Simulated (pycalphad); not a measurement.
Source of the numbers: pycalphad with the COST 507 light-alloy database (1999); pressure 1 atm. The database dates from 1999; later assessments differ in places, in temperatures and in the compounds included. Phase fractions are per mole of atoms.

Give the equilibrium state of Zn-0.57Al (at.%) at 152 °C.


```
T = 425.00 K, P = 101325 Pa, N = 1 mol of atoms
G = -18284 J/mol, H = 3368 J/mol, S = 50.95 J/(mol K)  (SER reference)
chemical potentials (J/mol): Zn -18316, Al -12730
phase             fraction      x(Zn)      x(Al)
HCP_ZN              0.9973     0.9969     0.0031
FCC_A1              0.0027     0.0346     0.9654
```

FCC_A1 is fcc; HCP_ZN is hcp (Zn).
